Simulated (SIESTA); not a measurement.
SIESTA 5.4.2, DFT, PBE, numerical atomic orbitals DZP, PseudoDojo PBE standard norm-conserving (rewritten from UPF to PSML): InGa3N4, long cell, atoms displaced (from the phase in space group 156, mp-1223879) (N8Ga6In2), 16 atoms. Basis and mesh were picked for this test and aren't claimed converged.

- cell: 3.31, 3.31, 21.65 Å; 90, 90, 120°
- distance to the nearest atom: 1.88 to 2.08 Å
- task: scf
- k mesh: 6×6×1
- PAO.BasisSize: DZP
- PAO.EnergyShift: 0.01 Ry
- MeshCutoff: 300 Ry
- ElectronicTemperature: 300 K
- MaxSCFIterations: 200
- SCF.DM.Tolerance: 0.0001
- Diag.ParallelOverK: true
- SolutionMethod: diagon (default)
- Diag.Algorithm: Divide-and-Conquer (default)
- SCF.H.Tolerance: 0.001 eV (default)
- k-points: 22
- basis orbitals: 248
- electrons: 144
- real-space mesh: 30×30×240

One run each.

All on 2 ranks. Base settings, kept where nothing else is said: SCF.Mixer.Method = Pulay, SCF.Mixer.Weight = 0.25, SCF.Mixer.History = 6, SCF.Mix = Hamiltonian (default), SCF.Mixer.Restart = 0 (default), SCF.Mixer.Variant = stable (default). The settings tried:
- SCF.Mixer.Method = linear, SCF.Mixer.Variant = not set
- SCF.Mixer.Weight = 0.5
- SCF.Mixer.History = 3
- SCF.Mixer.Weight = 0.8
- the base settings
- SCF.Mixer.Weight = 0.05
- SCF.Mixer.Weight = 0.15
- SCF.Mixer.Variant = original+SVD
- SCF.Mixer.History = 10
- SCF.Mixer.History = 20
- SCF.Mix = density
- SCF.Mixer.History = 2
- SCF.Mixer.Weight = 0.01
- SCF.Mixer.Restart = 15

Task: Name the extremes by SCF iterations: fewest, most, and any that don't converge.

Result: Fewest SCF iterations, with those close behind: SCF.Mixer.History = 10 (12); SCF.Mixer.History = 20 (12); the base settings (13); SCF.Mixer.Restart = 15 (13); SCF.Mixer.Weight = 0.5 (14); SCF.Mixer.Variant = original+SVD (14). Most among those that reach the base run's result: SCF.Mixer.Weight = 0.01 (39). All converged.

```
setting                                                 SCF iterations        end
------------------------------------------------------  --------------  ---------
SCF.Mixer.History = 10                                              12  converged
SCF.Mixer.History = 20                                              12  converged
the base settings                                                   13  converged
SCF.Mixer.Restart = 15                                              13  converged
SCF.Mixer.Weight = 0.5                                              14  converged
SCF.Mixer.Variant = original+SVD                                    14  converged
SCF.Mixer.Weight = 0.15                                             16  converged
SCF.Mixer.History = 3                                               17  converged
SCF.Mix = density                                                   19  converged
SCF.Mixer.History = 2                                               22  converged
SCF.Mixer.Weight = 0.05                                             24  converged
SCF.Mixer.Weight = 0.8                                              25  converged
SCF.Mixer.Method = linear, SCF.Mixer.Variant = not set              31  converged
SCF.Mixer.Weight = 0.01                                             39  converged
```
